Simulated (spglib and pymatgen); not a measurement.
Space group Pmn2₁ (No. 31); a = 3.877 Å, b = 12.201 Å, c = 11.214 Å, α = β = γ = 90.00°

```tsv
atom	site	symmetry	x	y	z
Sb	2a	m..	0.0000	0.2852	0.6743
Sb	2a	m..	0.0000	0.6044	0.4663
Sb	2a	m..	0.5000	0.2193	0.3306
Sb	2a	m..	0.0000	0.1149	0.0323
S	2a	m..	0.0000	0.6279	0.0558
S	2a	m..	0.0000	0.4525	0.8098
S	2a	m..	0.0000	0.7896	0.3727
S	2a	m..	0.0000	0.1260	0.4408
S	2a	m..	0.5000	0.0567	0.1854
S	2a	m..	0.0000	0.3007	0.1229
```

Problem. Which reflections appear in the electron diffraction pattern down [210]?

Solution. one of each Friedel pair, out to 0.62 1/Å (kinematic intensities, thin crystal, no double diffraction; above 0.5 % of the strongest):

```json
[
 {"hkl": "002", "g (1/Å)": "0.178", "d (Å)": "5.607", "I (%)": "9.9"},
 {"hkl": "1 -2 0", "g (1/Å)": "0.306", "d (Å)": "3.272", "I (%)": "11"},
 {"hkl": "1 -2 1", "g (1/Å)": "0.318", "d (Å)": "3.141", "I (%)": "1.7"},
 {"hkl": "1 -2 -1", "g (1/Å)": "0.318", "d (Å)": "3.141", "I (%)": "1.7"},
 {"hkl": "1 -2 2", "g (1/Å)": "0.354", "d (Å)": "2.826", "I (%)": "100"},
 {"hkl": "1 -2 -2", "g (1/Å)": "0.354", "d (Å)": "2.826", "I (%)": "100"},
 {"hkl": "004", "g (1/Å)": "0.357", "d (Å)": "2.804", "I (%)": "0.6"},
 {"hkl": "1 -2 3", "g (1/Å)": "0.406", "d (Å)": "2.462", "I (%)": "0.6"},
 {"hkl": "1 -2 -3", "g (1/Å)": "0.406", "d (Å)": "2.462", "I (%)": "0.6"},
 {"hkl": "1 -2 4", "g (1/Å)": "0.470", "d (Å)": "2.129", "I (%)": "28"},
 {"hkl": "1 -2 -4", "g (1/Å)": "0.470", "d (Å)": "2.129", "I (%)": "28"},
 {"hkl": "006", "g (1/Å)": "0.535", "d (Å)": "1.869", "I (%)": "32"},
 {"hkl": "2 -4 0", "g (1/Å)": "0.611", "d (Å)": "1.636", "I (%)": "2.0"},
 {"hkl": "1 -2 6", "g (1/Å)": "0.616", "d (Å)": "1.623", "I (%)": "3.4"},
 {"hkl": "1 -2 -6", "g (1/Å)": "0.616", "d (Å)": "1.623", "I (%)": "3.4"}
]
```

Coordinates from mp-1189633 of the Materials Project (computed, not measured). Worked out with spglib and pymatgen to 0.01 Å.
